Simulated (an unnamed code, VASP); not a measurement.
# BAs in two plane-wave programs

Aim: how closely do two programs agree when they are given the same cell, functional and k mesh?

Main program and level: unnamed code; plane waves, with VASP 6.6.1 beside it; zone-centre phonons at r2SCAN and relaxation of cell and atoms at HSE06.

## 1. The structure

The structure is cubic, space group F-43m (No. 216). Conventional cell: a = 4.787 Å, b = 4.787 Å, c = 4.787 Å, α = 90.00°, β = 90.00°, γ = 90.00°. Nearest to As lie 4 B at 2.07 Å. Nearest to B lie 4 As at 2.07 Å. Farther neighbours are not listed.

## 2. The unnamed code: zone-centre phonons, r2SCAN

The unnamed code runs on its default PAW (the set named soft_2) files.

Second derivatives magnify differences that forces hide, and they need a tight electronic threshold.

Input file input.yaml:

```yaml
crystal:
  lattice:
    - [0.0, 2.393288392, 2.393288392]
    - [2.393288392, 0.0, 2.393288392]
    - [2.393288392, 2.393288392, 0.0]
  atoms:
    - { symbol: As, position: [0.75, 0.75, 0.75] }
    - { symbol: B, position: [0.0, 0.0, 0.0] }
hamiltonian:
  xc: r2scan
  pseudopotentials: { kind: paw }
kpoints:
  mp_grid: { grid: [12, 12, 12] }
scf:
  occupations: { method: gaussian, width: 0.03 }
phonons:
  method: dfpt
  qpoints: [[0, 0, 0]]
```

Started as:

```console
$ dft run input.yaml --threads 4 --pin off --max-ram 9216MiB --backend cpu --events-out ev --progress --plain --runs-dir out
```

Numbers of over 12 decimals in the logs are rounded to 6 here.

What it wrote:

```text
Engine: dft, aarch64-unknown-linux-gnu
Pseudopotentials: kind: paw
Pseudopotential: As, paw, valence charge 15, recommended cutoff 500 eV (meta_gga), As.paw
Pseudopotential: B, paw, valence charge 3, recommended cutoff 500 eV (meta_gga), B.paw
Functional definition: r2SCAN
  parameter k0 = 0.174
  parameter k1 = 0.065
  parameter a1 = 4.9479
  exchange = r2scan_x(k0 = k0, k1 = k1, a1 = a1)
  correlation = r2scan_c
Crystal: 2 atoms, lattice volume = 27.417 Å³
Basis set: ecut = 500 eV, 725 PW (Γ), exchange–correlation on 125×125×125 points (125 copies of the dense FFT grid, shifted against one another)
Bands: 13, of which v1, the nominal top of the filled ones, is band 9 counted from 1 (8 counted from 0)
Symmetry: 24 space group operations
k-points: 280 of 1728 (irreducible under 4 space group operations, time reversal used)
Non-local potential: As, projectors of the file, l = 0: 2, l = 1: 2, l = 2: 3, l = 3: 1
Non-local potential: B, projectors of the file, l = 0: 2, l = 1: 2, l = 2: 1
PAW form: soft (Blöchl's): semilocal exchange-correlation on the pseudo side does not see the compensation charge
PAW frozen core: As, regenerated for the run's functional (the file was generated under x = pbe(κ = 0.804, μ = 0.219515), c = pbe(β = 0.066725))
PAW frozen core: B, regenerated for the run's functional (the file was generated under x = pbe(κ = 0.804, μ = 0.219515), c = pbe(β = 0.066725))
PAW one-centre angular grid: As, 590 points (default); XC on 160 Gauss nodes
PAW one-centre angular grid: B, 302 points (default); XC on 160 Gauss nodes
Initial density: superposition of atomic densities (neutral atoms: chi_scale 0, normalization atom), corrected by the library's trained network
Initial wavefunctions: pseudopotential atomic-orbital guess
Functional: x = r2scan, c = r2scan; τ floored in thin density (d = 2e-4 eV/Å³)
SCF iter   1: F=—  HF=-5021.317847 eV  |F-HF|=—  |Δ(HF+E_count)|=         —  Δρ=5.87e-3  dr2=1.05e-2  dr2_τ=9.37e-2  ethr=1.77e-3  ⟨swp⟩=5.8  Hψ=21206  notcnv=0
preconditioner: auto → none  [insulator: Δε(μ)=1.354 eV  Ē_g=13.144 eV  σ=0.030 eV  W_gap=1.00  n_scr=8 (ndim 8)  ℏωp=20.1 eV  f_vac=0.001  D(μ)=0.00/eV (n_scr^D=0)  ε∞_Penn≈3.3]
SCF iter   2: F=—  HF=-5021.341846 eV  |F-HF|=—  |Δ(HF+E_count)|=   2.40e-2  Δρ=2.42e-3  dr2=8.60e-4  dr2_τ=1.14e-4  ethr=5.86e-5  ⟨swp⟩=2.3  Hψ=9606  notcnv=0
SCF iter   3: F=—  HF=-5021.341920 eV  |F-HF|=—  |Δ(HF+E_count)|=   7.36e-5  Δρ=1.31e-3  dr2=2.09e-4  dr2_τ=3.14e-6  ethr=4.78e-6  ⟨swp⟩=2.0  Hψ=6156  notcnv=0
SCF iter   4: F=—  HF=-5021.341982 eV  |F-HF|=—  |Δ(HF+E_count)|=   6.21e-5  Δρ=1.25e-4  dr2=2.13e-6  dr2_τ=1.07e-7  ethr=1.16e-6  ⟨swp⟩=1.0  Hψ=3640  notcnv=0
SCF iter   5: F=—  HF=-5021.341982 eV  |F-HF|=—  |Δ(HF+E_count)|=   4.44e-7  Δρ=1.90e-5  dr2=4.51e-8  dr2_τ=2.19e-9  ethr=1.18e-8  ⟨swp⟩=2.0  Hψ=4451  notcnv=0
SCF iter   6: F=—  HF=-5021.341982 eV  |F-HF|=—  |Δ(HF+E_count)|=   2.80e-9  Δρ=7.50e-6  dr2=1.09e-8  dr2_τ=3.31e-10  ethr=2.51e-10  ⟨swp⟩=2.0  Hψ=6160  notcnv=0
SCF iter   7: F=—  HF=-5021.341982 eV  |F-HF|=—  |Δ(HF+E_count)|=   3.08e-9  Δρ=1.42e-6  dr2=5.22e-10  dr2_τ=1.30e-11  ethr=6.07e-11  ⟨swp⟩=2.0  Hψ=4564  notcnv=0
SCF iter   8: F=-5021.341982 eV  HF=-5021.341982 eV  |F-HF|=2.73e-12  |Δ(HF+E_count)|=  1.39e-10  Δρ=1.77e-7  dr2=9.21e-12  dr2_τ=3.56e-13  ethr=1.00e-12  ⟨swp⟩=4.1  Hψ=15425  notcnv=0
SCF 1 converged in 8 iterations: F = -5021.341982 eV  dr2 = 9.21e-12
  greatest PAW one-centre occupation: 0.999 electrons in one spin orbital (limit 2), on the As atom at site 0 (counted from 0), in its partial waves of l = 2
DFPT response loops at Γ: preconditioner auto → none (the input reference at scf.mixing.eps_inf says where Resta's filter doesn't serve); β = 0.50; Broyden in place of MSR1
SCF converged after 8 iterations
Free energy (F): -5021.341982 eV
Harris-Foulkes:  -5021.341982 eV  (|F-HF|=2.73e-12)
Internal energy: -5021.341982 eV  (E = F + TS)
E sigma→0 (E₀):  -5021.341982 eV
Fermi energy:    11.634196 eV
--- Per-component energies (eV) ---
  E_band       = -224.097154
  E_kinetic    = 151.330121
  E_local      = -1699.599195  (includes V_loc(G=0)·N_el)
  E_nonlocal   = -657.630403
  E_hartree    = 943.085680
  E_xc         = -105.576121
  E_vxc        = -125.510468  (∫ρ·V_xc dr)
  E_paw        = -1929.154069  (= ΣΔE_a)
  E_vpaw       = 214.895228  (= ΣTr[D̂ρ^β])
  E_aug_tail   = -0.000007  (compensation charges beyond the density's cutoff)
  E_vtau       = 6.246249  (kinetic-family band-sum trace: ∫τ·v_τ [+ j·A + Jᵃ·Aᵃ] dr)
  E_ewald      = -1722.322138
  E_core_change = -1.475850  (= ΣΔE_core)
  E_smearing   = -0.000000  (= −TS)
  E_closure    = 0.000000  (closes the sum)
  Σ components = -5021.341982   (vs F -5021.341982, Δ=0.00e0)
--- Band table (eV; the first three rows and the last of 280) ---
  k-point 0: bands = [... 5 lower, -5.1662, 10.9412, 10.9412, 10.9412, 14.3762, 14.3762, 14.3762, 15.9804]
  k-point 1: bands = [... 5 lower, -5.0467, 9.8468, 10.7091, 10.7091, 14.5872, 14.6825, 14.6825, 16.6172]
  k-point 2: bands = [... 5 lower, -4.6923, 7.8363, 10.2186, 10.2186, 14.4961, 15.3208, 15.3208, 18.0536]
  k-point 279: bands = [... 5 lower, -0.5723, 2.3646, 5.2425, 5.5419, 16.6414, 17.3709, 18.1255, 18.3152]
--- Phonons (Γ-DFPT): 2 representative perturbations + reference, on 280 of 1728 k-points (Σ response iterations 11) ---
  k mesh reduced under 4 symmetry operations, with k and −k counted as one. Each operation leaves every solved perturbation unchanged. A smaller set is not considered because the functional reads the kinetic-energy density
  ASR residual: 1.625e-4 → 0.000e0 eV/Å²; symmetrization residual: 2.015e-6 eV/Å²
  ASR residual per site (eV/Å²): 5.44e-5 1.62e-4
  Γ frequencies (cm⁻¹): 0.00 0.00 0.00 695.87 695.87 695.87
  non-analytic LO–TO correction: not included (Born effective charges unavailable; polar crystals: no LO–TO splitting at Γ)
--- Phonons (arbitrary-q DFPT): 1 explicit q-point ---
  q = [0, 0, 0] (of the zone-centre solve; hermiticity 2.40e-7, symmetrization 1.09e-13): -0.00 0.00 0.00 695.87 695.87 695.87
  sum rule: each row above includes the acoustic sum rule's correction from the zone centre's row sums; it moved no ω² by more than (2.02 cm⁻¹)²
```

It took 24 s on 4 threads of Arm Neoverse V2, shared host; peak memory 0.97 GiB.

In the SCF lines HF is the Harris–Foulkes energy and dr2 the Hartree energy of the density residual, in eV; the loop may stop once dr2 is under the threshold and the program's other checks hold. Hψ counts applications of the Hamiltonian.

## 3. VASP: zone-centre phonons, r2SCAN

The same cell, functional, mesh and smearing now go to VASP, with its own data sets and cutoff.

Lines of VASP's logs that name or quote its potential files are left out.

Input file INCAR:

```
SYSTEM = BAs
PREC = Accurate
ENCUT = 450
EDIFF = 1E-08
NELM = 100
ISMEAR = 0
SIGMA = 0.03
LREAL = .FALSE.
ALGO = Normal
METAGGA = R2SCAN
LASPH = .TRUE.
NBANDS = 10
LORBIT = 11
LWAVE = .FALSE.
LCHARG = .FALSE.
KPAR = 4
IBRION = 6
NFREE = 2
POTIM = 0.015
NSW = 1
ISIF = 2
```

Input file POSCAR:

```
BAs
1.0
    0.0000000000      2.3932883920      2.3932883920
    2.3932883920      0.0000000000      2.3932883920
    2.3932883920      2.3932883920      0.0000000000
As B
1 1
Direct
    0.7500000000      0.7500000000      0.7500000000
    0.0000000000      0.0000000000      0.0000000000
```

Input file KPOINTS:

```
Automatic mesh
0
Gamma
12 12 12
0 0 0
```

Potentials, in the order of the species: As and B (PBE family, release 64).

Started as:

```console
$ mpirun -np 4 vasp_std
```

What it wrote:

```text
[banner, memory and clock lines left out]
running    4 mpi-ranks, on    1 nodes
 distrk:  each k-point on    1 cores,    4 groups
 distr:  one band on    1 cores,    1 groups

 POSCAR found type information on POSCAR AsB
 POSCAR found :  2 types and       2 ions
|                                                                             |
|               ----> ADVICE to this user running VASP <----                  |
|                                                                             |
|     You enforced a specific xc type in the INCAR file but a different       |
|     [... a line on the potential file left out ...]
|     I HOPE YOU KNOW WHAT YOU ARE DOING!                                     |
|                                                                             |

 LDA part: xc-table for (None), standard interpolation
 POSCAR, INCAR and KPOINTS ok, starting setup
 FFT: planning ... GRIDC
 FFT: planning ... GRID_SOFT
 FFT: planning ... GRID
 WAVECAR not read
 entering main loop
       N       E                     dE             d eps       ncg     rms          rms(c)
DAV:   1    -0.101179312320E+01   -0.10118E+01   -0.36247E+03  1440   0.650E+02
DAV:   2    -0.232208798832E+02   -0.22209E+02   -0.20971E+02  1986   0.102E+02
DAV:   3    -0.238428832028E+02   -0.62200E+00   -0.62085E+00  1698   0.167E+01
DAV:   4    -0.238445694997E+02   -0.16863E-02   -0.16862E-02  1764   0.965E-01
DAV:   5    -0.238445717973E+02   -0.22976E-05   -0.22976E-05  1688   0.345E-02    0.494E+00
DAV:   6    -0.222887103676E+02    0.15559E+01   -0.95813E-01  1538   0.537E+00    0.279E+00
DAV:   7    -0.222570482605E+02    0.31662E-01   -0.18679E-01  1814   0.238E+00    0.959E-01
DAV:   8    -0.222548005954E+02    0.22477E-02   -0.15782E-02  1616   0.981E-01    0.912E-02
DAV:   9    -0.222549922874E+02   -0.19169E-03   -0.35622E-04  1682   0.148E-01    0.459E-02
DAV:  10    -0.222550507122E+02   -0.58425E-04   -0.34945E-05  1616   0.567E-02    0.159E-02
DAV:  11    -0.222550520331E+02   -0.13209E-05   -0.57854E-06  1698   0.220E-02    0.647E-03
DAV:  12    -0.222550526190E+02   -0.58594E-06   -0.14938E-07  1660   0.296E-03    0.652E-04
DAV:  13    -0.222550527617E+02   -0.14272E-06   -0.13271E-08  1280   0.836E-04    0.787E-04
DAV:  14    -0.222550527436E+02    0.18114E-07   -0.76733E-10   946   0.256E-04    0.259E-05
DAV:  15    -0.222550527405E+02    0.30709E-08   -0.54508E-11   886   0.579E-05
   1 F= -.22255053E+02 E0= -.22255053E+02  d E =-.800275E-18
[...]
2 F= -.22253142E+02 E0= -.22253142E+02  d E =-.365122E-20
[...]
3 F= -.22253142E+02 E0= -.22253142E+02  d E =-.364673E-20
[...]
4 F= -.22253143E+02 E0= -.22253143E+02  d E =-.359576E-20
 Finite differences progress:
  Degree of freedom:   2/  2
  Displacement:        1/  2
  Total:               3/  4
 bond charge predicted
       N       E                     dE             d eps       ncg     rms          rms(c)
DAV:   1    -0.222526741359E+02    0.46869E-03   -0.44587E-01  5662   0.444E+00    0.139E-01
DAV:   2    -0.222531841974E+02   -0.51006E-03   -0.41216E-03  6690   0.462E-01    0.759E-02
DAV:   3    -0.222531318955E+02    0.52302E-04   -0.44549E-04  6540   0.135E-01    0.125E-02
DAV:   4    -0.222531401141E+02   -0.82186E-05   -0.26952E-05  6512   0.406E-02    0.710E-03
DAV:   5    -0.222531429638E+02   -0.28497E-05   -0.27575E-06  6192   0.159E-02    0.703E-04
DAV:   6    -0.222531428901E+02    0.73704E-07   -0.36235E-08  7526   0.135E-03    0.417E-04
DAV:   7    -0.222531428603E+02    0.29808E-07   -0.54379E-09  3836   0.577E-04    0.105E-04
DAV:   8    -0.222531428527E+02    0.76153E-08   -0.43881E-10  3438   0.175E-04
   5 F= -.22253143E+02 E0= -.22253143E+02  d E =-.361837E-20
 Finite differences progress:
  Degree of freedom:   2/  2
  Displacement:        2/  2
  Total:               4/  4
```

From OUTCAR (step 3):

```text
ion  position               nearest neighbor table
   1  0.750  0.750  0.750-   2 2.07   2 2.07   2 2.07   2 2.07
   2  0.000  0.000  0.000-   1 2.07   1 2.07   1 2.07   1 2.07

  LATTYP: Found a face centered cubic cell.
 ALAT       =     4.7865767840

 Subroutine GETGRP returns: Found 24 space group operations
 (whereof 24 operations were pure point group operations)

The static configuration has the point symmetry T_d .

 Found     72 irreducible k-points:

   k-points           NKPTS =     72   k-points in BZ     NKDIM =     72   number of bands    NBANDS=     10

   dimension x,y,z NGX =    24 NGY =   24 NGZ =   24
   dimension x,y,z NGXF=    48 NGYF=   48 NGZF=   48

   ENCUT  =  450.0 eV  33.07 Ry    5.75 a.u.   5.85  5.85  5.85*2*pi/ulx,y,z

   NELECT =       8.0000    total number of electrons

 k-points in reciprocal lattice and weights: Automatic mesh
   0.00000000  0.00000000  0.00000000       0.001
   0.08333333  0.00000000  0.00000000       0.005
   0.16666667  0.00000000  0.00000000       0.005
   0.25000000  0.00000000  0.00000000       0.005
   0.33333333  0.00000000  0.00000000       0.005
   0.41666667  0.00000000  0.00000000       0.005
   0.50000000  0.00000000  0.00000000       0.002
   0.08333333  0.08333333  0.00000000       0.003
   0.16666667  0.08333333  0.00000000       0.014
[...]
-0.33333333  0.50000000  0.16666667       0.007
  -0.25000000  0.50000000  0.25000000       0.003

 average (electrostatic) potential at core
       1 -53.3806       2 -28.2335

 E-fermi :   6.2476

 k-point     1 :       0.0000    0.0000    0.0000
  band No.  band energies     occupation
      1     -10.1451      2.00000
      2       5.8448      2.00000
      3       5.9579      2.00000
      4       6.0688      2.00000
      5       9.3098      0.00000
      6       9.3939      0.00000
      7       9.4811      0.00000
      8      11.0286      0.00000
      9      16.3029      0.00000
    ...

 k-point     2 :       0.0833    0.0000    0.0000
  band No.  band energies     occupation
      1     -10.0256      2.00000
      2       4.8090      2.00000
      3       5.6902      2.00000
      4       5.8251      2.00000
      5       9.6232      0.00000
      6       9.6254      0.00000
      7       9.7516      0.00000
      8      11.6615      0.00000
      9      16.7670      0.00000
    ...

 k-point     3 :       0.1667    0.0000    0.0000
  band No.  band energies     occupation
      1      -9.6712      2.00000
      2       2.8163      2.00000
      3       5.1957      2.00000
      4       5.3189      2.00000
      5       9.5376      0.00000
      6      10.2722      0.00000
      7      10.3911      0.00000
      8      13.0841      0.00000
      9      17.7117      0.00000
    ...

  Total        0.0026404      0.0059829      0.0059829      0.0000000      0.1004639      0.0000000
  in kB        0.1542981      0.3496288      0.3496288      0.0000000      5.8709109      0.0000000
  external PRESSURE =       0.2845186 kB  Pullay stress =       0.0000000 kB

  energy-cutoff  :      450.00
  volume of cell :       27.42
      direct lattice vectors                 reciprocal lattice vectors
     0.000000000  2.393288392  2.393288392    -0.208917572  0.208917572  0.208917572
     2.393288392  0.000000000  2.393288392     0.208917572 -0.208917572  0.208917572
     2.393288392  2.393288392  0.000000000     0.208917572  0.208917572 -0.208917572

 POSITION                                       TOTAL-FORCE (eV/Angst)
 -----------------------------------------------------------------------------------
      3.58993      3.58993      3.58993        -0.254770      0.000000      0.000000
     -0.01500      0.00000      0.00000         0.254770      0.000000      0.000000
 -----------------------------------------------------------------------------------
    total drift:                               -0.000207     -0.000001     -0.000001

  FREE ENERGIE OF THE ION-ELECTRON SYSTEM (eV)
  ---------------------------------------------------
  free  energy   TOTEN  =       -22.2531428527 eV

  energy  without entropy=      -22.2531428527  energy(sigma->0) =      -22.25314285

 Eigenvectors and eigenvalues of the dynamical matrix
 ----------------------------------------------------

   1 f  =   20.961761 THz   131.706631 2PiTHz  699.209094 cm-1    86.690840 meV
             X         Y         Z           dx          dy          dz
      3.589933  3.589933  3.589933     0.000000    0.355125    0.000000
      0.000000  0.000000  0.000000     0.000000   -0.934819    0.000000

   2 f  =   20.961761 THz   131.706631 2PiTHz  699.209094 cm-1    86.690840 meV
             X         Y         Z           dx          dy          dz
      3.589933  3.589933  3.589933    -0.355125    0.000000    0.000000
      0.000000  0.000000  0.000000     0.934819    0.000000    0.000000

   3 f  =   20.961761 THz   131.706631 2PiTHz  699.209094 cm-1    86.690840 meV
             X         Y         Z           dx          dy          dz
      3.589933  3.589933  3.589933     0.000000    0.000000   -0.355125
      0.000000  0.000000  0.000000     0.000000    0.000000    0.934819

   4 f/i=    0.000410 THz     0.002573 2PiTHz    0.013660 cm-1     0.001694 meV
             X         Y         Z           dx          dy          dz
      3.589933  3.589933  3.589933     0.000000   -0.934819    0.000000
      0.000000  0.000000  0.000000     0.000000   -0.355125    0.000000

   5 f/i=    0.000410 THz     0.002573 2PiTHz    0.013660 cm-1     0.001694 meV
             X         Y         Z           dx          dy          dz
      3.589933  3.589933  3.589933     0.934819    0.000000    0.000000
      0.000000  0.000000  0.000000     0.355125    0.000000    0.000000

   6 f/i=    0.000410 THz     0.002573 2PiTHz    0.013660 cm-1     0.001694 meV
             X         Y         Z           dx          dy          dz
      3.589933  3.589933  3.589933     0.000000    0.000000    0.934819
      0.000000  0.000000  0.000000     0.000000    0.000000    0.355125

 ELASTIC MODULI CONTR FROM IONIC RELAXATION (kBar)
 Direction    XX          YY          ZZ          XY          YZ          ZX
 --------------------------------------------------------------------------------
 XX          -0.0000     -0.0000     -0.0000     -0.0000     -0.0000      0.0000
 YY          -0.0000     -0.0000     -0.0000     -0.0000     -0.0000      0.0000
 ZZ          -0.0000     -0.0000     -0.0000     -0.0000     -0.0000      0.0000
 XY          -0.0000     -0.0000     -0.0000   -154.3467      0.0000      0.0000
 YZ          -0.0000     -0.0000     -0.0000      0.0000   -154.3467      0.0000
 ZX           0.0000      0.0000      0.0000      0.0000      0.0000   -154.3467
 --------------------------------------------------------------------------------

 total charge
# of ion       s       p       d       tot
------------------------------------------
    1        1.172   1.692   0.091   2.955
    2        0.669   1.158   0.000   1.827
--------------------------------------------------
tot          1.841   2.850   0.091   4.781

[... 3 further parts left out ...]
```

CONTCAR:

```
BAs
   1.00000000000000
     0.0000000000000000    2.3932883920000001    2.3932883920000001
     2.3932883920000001    0.0000000000000000    2.3932883920000001
     2.3932883920000001    2.3932883920000001    0.0000000000000000
  As              B
     1     1
Direct
     0.7500000000000000    0.7500000000000000    0.7500000000000000
     0.0031337635802982   -0.0031337635802982   -0.0031337635802982
```

## 4. Side by side

Known differences besides the PAW data sets themselves: VASP keeps PBE cores, the unnamed code makes them for the functional; the data sets hold 18 valence electrons in the unnamed code (default PAW (the set named soft_2) files) and 8 in VASP; the cutoff is 500 eV in the unnamed code and 450 eV in VASP; VASP uses finite displacements, the unnamed code perturbation theory. Total energies have different zeros and are not compared.

Both answers:

```csv
quantity,unnamed code,VASP,difference
mode 4 to 6 (cm⁻¹),695.9,699.2,-0.48 %
```

(Continued in part 2 of 2.)

[Lines on the potential files, build, host, timing and source positions are cut from VASP's logs without a mark.]

[Logs are printed without paths, hosts, clocks, repeated set-up lines and the standing remarks that a program may print on its own settings, such as how far it seeks lower states.]

[Hosts, paths, dates, database ids (printed as entryN), source tags and the programs' standing remarks are cut or masked in the printed files.]
